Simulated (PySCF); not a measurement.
Gas-phase reaction: GeH3Cl + HCl → GeH4 + Cl2

Computed with PySCF and rigid-rotor harmonic-oscillator thermochemistry at 1 bar. † marks an energy on the PBE0/def2-TZVP geometry and frequencies; other levels use their own. 6-31G* has spherical d functions here. All species are closed-shell singlets. B3LYP is the form with VWN-RPA correlation. Ge: all electrons, no relativistic terms. The harmonic model lacks anharmonicity and excited electronic states, which grow with temperature; levels with a mode under 35 cm⁻¹ are left out.

```json
[
 {"level": "B3LYP/6-31G*", "ΔE electronic, kJ": "232", "ΔH°(298 K), kJ": "230", "ΔS°(298 K), J/K": "-10", "ΔG°(2500 K), kJ": "261"},
 {"level": "B3LYP/def2-TZVP†", "ΔE electronic, kJ": "229", "ΔH°(298 K), kJ": "227", "ΔS°(298 K), J/K": "-11", "ΔG°(2500 K), kJ": "259"},
 {"level": "M06-2X/def2-TZVP†", "ΔE electronic, kJ": "248", "ΔH°(298 K), kJ": "246", "ΔS°(298 K), J/K": "-11", "ΔG°(2500 K), kJ": "278"},
 {"level": "PBE0/def2-TZVP", "ΔE electronic, kJ": "236", "ΔH°(298 K), kJ": "234", "ΔS°(298 K), J/K": "-11", "ΔG°(2500 K), kJ": "266"},
 {"level": "r2SCAN/def2-TZVP†", "ΔE electronic, kJ": "240", "ΔH°(298 K), kJ": "238", "ΔS°(298 K), J/K": "-11", "ΔG°(2500 K), kJ": "270"}
]
```
ΔH° is lowest at B3LYP/def2-TZVP† and highest at M06-2X/def2-TZVP†. No reference value is set beside these.
